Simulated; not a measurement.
# Sensitivity of a calculation on ZrO₂ (P1, 12 atoms in the cell) to its settings

```
CELL_PARAMETERS angstrom
      5.82723     0.00000     0.00000
      0.00000     5.38669     0.00000
      0.00000     0.00000     4.98428
ATOMIC_POSITIONS crystal
  Zr 0.85921 0.24134 0.42376
  Zr 0.14136 0.75799 0.58971
  Zr 0.64483 0.76045 0.92080
  Zr 0.34848 0.24406 0.08150
  O  0.61539 0.01517 0.21749
  O  0.38093 0.99275 0.76493
  O  0.89404 0.99367 0.72392
  O  0.12755 0.01927 0.25597
  O  0.11431 0.47767 0.28855
  O  0.87777 0.50834 0.72820
  O  0.38382 0.49852 0.79175
  O  0.61230 0.49076 0.21341
```

Base run A: HSE06, default PAW files made with PBE, self-consistent single point.

Its settings: basis.ecutwfc = 420 eV; kpoints.mp_grid.grid = 2 2 2; hamiltonian.xc = hse06; hamiltonian.pseudopotentials = {kind: paw} (the program's default PAW files); scf.occupations.method = gaussian; scf.occupations.width = 0.05 eV.

The starting cell comes from a database of computed structures (which also holds hypothetical and non-ambient phases and stackings), without a prior relaxation at this level. Its atoms were displaced at random from the sites of space group no. 62. In the base run, forces exceed 1 eV/Å. The program's pressure includes its estimate of the finite-basis (Pulay) stress. Another mesh or the band path of this cell gives a smaller gap, so this value is not converged in the mesh.

ΔF is the free energy per atom less that of run A. A dash stands where there is no value to compare (another energy zero or no entropy term, no result, no spin, no clean gap, or a mesh too coarse for one). Total energies depend on the potentials, the functional and any Hubbard or dispersion term, so they are compared only between runs that share all of them.

Runs D sample the zone with one or two k-points, far too few for so small a cell.

```tsv
run	change	ΔF (meV/atom)	pressure (GPa)	largest force (eV/Å)	gap on the mesh (eV)	k-points
A	base	0.00	-1.20	3.373	5.070	8
B	hamiltonian.xc: hse06 → pbesol [PBEsol]	–	-1.70	3.251	3.435	8
C	hamiltonian.xc: hse06 → pbe0 [PBE0]	–	-1.14	3.381	5.837	8
D	kpoints.mp_grid.grid: 2 2 2 → 1 1 1	143.9	0.14	3.223	5.158	1
E	kpoints.mp_grid.grid: 2 2 2 → 2 3 3	-3.0	-1.24	3.375	5.009	10
F	kpoints.mp_grid.shift: default → 0 0 0.5	-0.83	-1.19	3.374	5.055	4
G	scf.convergence.dr2_threshold: default (1e-07 eV) → 1e-05 eV	0.00	-1.20	3.373	5.070	8
H	scf.mixing.algorithm: default (the program chose MSR1) → anderson; scf.mixing.beta: default → 0.3	0.00	-1.20	3.373	5.070	8
I	scf.exx.singularity: default → regularized	–	-1.24	3.373	5.075	8
J	scf.mixing.algorithm: default (the program chose MSR1) → msr1	0.00	-1.20	3.373	5.070	8
```

Run E against A: The free energy falls by 3.0 meV/atom, the pressure hardly changes (-1.20 to -1.24 GPa), the largest force moves little (3.373 to 3.375 eV/Å) and the gap on the mesh goes from 5.070 to 5.009 eV.

Run B against A: The pressure goes from -1.20 to -1.70 GPa, the largest force goes from 3.373 to 3.251 eV/Å and the gap on the mesh goes from 5.070 to 3.435 eV.

Run F against A: The free energy is nearly the same (within 1 meV/atom), the pressure hardly changes (-1.20 to -1.19 GPa), the largest force hardly changes (3.373 to 3.374 eV/Å) and the gap on the mesh goes from 5.070 to 5.055 eV.

Keys are those of the program.
